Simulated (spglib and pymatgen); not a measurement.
Space group Fmmm (No. 69); a = 9.000 Å, b = 9.708 Å, c = 14.698 Å, α = 90.00°, β = 90.00°, γ = 90.00°

```csv
atom,site,symmetry,x,y,z
Rb,8f,222,0.2500,0.2500,0.2500
Rb,8h,m2m,0.0000,0.2796,0.0000
P,8i,mm2,0.0000,0.0000,0.1471
P,16n,.m.,0.2064,0.0000,0.0731
```

Q: Describe the stacking of atomic layers parallel to (100) and the surface mesh of an ideal cut.

A: Surface mesh 8.807 Å × 8.807 Å, angle 113.1°, area 71.35 Å². The stacking repeats (up to a lateral shift) every 4.500 Å. Layers (atoms within 0.1 Å grouped), per mesh:

```tsv
layer	height (Å)	atoms	gap to next (Å)
1	0.00	P2	0.39
2	0.39	Rb2	0.39
3	0.78	P2	1.86
4	2.64	P2 Rb2	1.86
```

Structure: Materials Project mp-2079, relaxed with DFT. (spglib and pymatgen; tolerance 0.01 Å.)
